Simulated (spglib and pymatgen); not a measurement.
ErAlPd in P-62m

Space group P-62m (No. 189); a = 7.067 Å, b = 7.067 Å, c = 4.019 Å, α = 90.00°, β = 90.00°, γ = 120.00°

```
atom  site  symmetry       x       y       z
----  ----  --------  ------  ------  ------
Er      3g       m2m  0.5836  0.5836  0.5000
Al      3f       m2m  0.2370  0.2370  0.0000
Pd      2c      -6..  0.3333  0.6667  0.0000
Pd      1b      -62m  0.0000  0.0000  0.5000
```

Question: What layers does a cut along (101) meet, and what is the surface unit cell?

Answer: Surface mesh 7.067 Å × 8.130 Å, angle 115.8°, area 51.75 Å². The stacking repeats (up to a lateral shift) every 3.359 Å. Layers (atoms within 0.1 Å grouped), per mesh:

| layer | height (Å) | atoms | gap to next (Å) |
|---|---|---|---|
| 1 | 0.00 | Er Pd | 0.56 |
| 2 | 0.56 | Pd | 0.32 |
| 3 | 0.88 | Al | 0.52 |
| 4 | 1.40 | Er | 0.28 |
| 5 | 1.68 | Al | 0.28 |
| 6 | 1.96 | Er | 0.52 |
| 7 | 2.48 | Al | 0.32 |
| 8 | 2.80 | Pd | 0.56 |

Structure: Materials Project mp-1078545, relaxed with DFT. (spglib and pymatgen; tolerance 0.01 Å.)
